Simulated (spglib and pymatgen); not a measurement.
# Cu₂NO₆ in P2₁/m

Space group P2₁/m (No. 11); a = 5.451 Å, b = 5.847 Å, c = 7.465 Å, α = γ = 90.00°, β = 95.13°

| atom | site | symmetry | x | y | z |
|---|---|---|---|---|---|
| Cu | 2a | -1 | 0.0000 | 0.0000 | 0.0000 |
| Cu | 2e | m | 0.4956 | 0.7500 | 0.0045 |
| N | 2e | m | 0.2211 | 0.2500 | 0.4014 |
| O | 2e | m | 0.1013 | 0.7500 | 0.1273 |
| O | 4f | 1 | 0.3088 | 0.0028 | 0.9070 |
| O | 2e | m | 0.1881 | 0.2500 | 0.2267 |
| O | 4f | 1 | 0.2371 | 0.0638 | 0.4797 |

Task: How many optical modes are there at Γ, of which symmetry, and which show in IR and Raman spectra?

Result: Point group 2/m, 18 atoms in the primitive cell, 54 modes. Γ = 14Ag + 10Bg + 13Au + 17Bu. Acoustic: Au + 2Bu. IR active: 12Au + 15Bu. Raman active: 14Ag + 10Bg. Silent: none. (Labels as in phonopy's character tables, standard setting.)

Structure: Materials Project mp-1188223, relaxed with DFT. Analysis: spglib and pymatgen, 0.01 Å.
